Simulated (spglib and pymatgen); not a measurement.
A powder of NiRhF$_{6}$ is trigonal.

Simulated powder pattern, Cu Kα, λ = 1.54184 Å (kinematic, ideal powder, no thermal factors, no anomalous dispersion; the 18 strongest lines at most, above 1 %, up to 2θ = 90°):

```
2θ (°)  I/Imax (%)
------  ----------
19.80          2.8
21.99          7.9
24.84          100
34.04           37
36.74           14
42.08           17
44.85           15
50.95           14
55.61           31
59.12          7.0
59.32           15
64.44           12
66.16           13
71.66          4.7
73.94          4.0
83.34          5.5
83.51          6.3
88.04          4.1
```

### Question
Assign Miller indices and find the cell.

### Answer
Centring R, a = b = 4.8928 Å, c = 13.4489 Å, α = β = 90.00°, γ = 120.00°. Lines: 19.80° (0003), 21.99° (1 0 -1 1), 24.84° (0 1 -1 2), 34.04° (1 0 -1 4), 36.74° (1 1 -2 0), 42.08° (1 1 -2 3)+(2 -1 -1 3), 44.85° (2 0 -2 2), 50.95° (0 2 -2 4), 55.61° (2 -1 -1 6)+(1 1 -2 6), 59.12° (0 1 -1 8), 59.32° (1 2 -3 2)+(3 -2 -1 2), 64.44° (2 1 -3 4)+(3 -1 -2 4), 66.16° (3 0 -3 0), 71.66° (2 0 -2 8), 73.94° (1 0 -1 10), 83.34° (3 -2 -1 8)+(1 2 -3 8), 83.51° (4 -1 -3 2)+(3 1 -4 2), 88.04° (4 -3 -1 4)+(1 3 -4 4). The structure behind the pattern has space group R-3, hexagonal axes (No. 148); the lines alone need not fix it.

Coordinates from mp-20580 of the Materials Project (computed, not measured). By spglib and pymatgen, symprec 0.01 Å.
